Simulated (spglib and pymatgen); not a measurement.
Total pair distribution g(r) of the ideal crystal, all pairs weighted alike, broadened by a Gaussian of σ = 0.08 Å:

```
r (Å) | g(r)
      2.4 |  0.00
      2.5 |  0.02
      2.6 | ### 0.73
      2.7 | ##################### 4.61
      2.8 | ############################ 6.11
      2.9 | ######## 1.70
      3.0 |  0.10
      3.1 |  0.00
      3.2 |  0.00
      3.3 |  0.00
      3.4 |  0.00
      3.5 |  0.00
      3.6 |  0.00
      3.7 | # 0.16
      3.8 | ########## 2.24
      3.9 | ############################## 6.45
      4.0 | ################## 3.90
      4.1 | ## 0.50
      4.2 |  0.01
      4.3 |  0.00
      4.4 |  0.00
      4.5 |  0.00
      4.6 | # 0.13
      4.7 | ###### 1.35
      4.8 | ############## 2.94
      4.9 | ###### 1.34
      5.0 | # 0.13
      5.1 |  0.00
      5.2 |  0.00
      5.3 |  0.02
      5.4 | ## 0.33
      5.5 | ####### 1.43
      5.6 | ###### 1.28
      5.7 | # 0.24
      5.8 |  0.01
      5.9 |  0.01
      6.0 | # 0.25
```

**Question.** Pick the candidate that matches the pair distribution.
A. NaCl, Fm-3m (No. 225), a = b = c = 5.5881 Å, α = β = γ = 90.00°
B. Ag2S, P2₁2₁2₁ (No. 19), a = 4.3335 Å, b = 6.9326 Å, c = 7.2969 Å, α = β = γ = 90.00°
C. Ag2S, P2₁/c (No. 14), a = 4.5544 Å, b = 7.0211 Å, c = 9.3436 Å, α = γ = 90.00°, β = 117.39°
D. AgCl, Fm-3m (No. 225), a = b = c = 5.5453 Å, α = β = γ = 90.00°

**Answer.** D, AgCl, Fm-3m (No. 225), a = b = c = 5.5453 Å, α = β = γ = 90.00°

Other candidates: Ag2S, DFT-relaxed, Materials Project mp-1095694; NaCl, DFT-relaxed, Materials Project mp-22862; Ag2S, DFT-relaxed, Materials Project mp-1102900.

Structure: Materials Project mp-22922, relaxed with DFT. By spglib and pymatgen, symprec 0.01 Å.
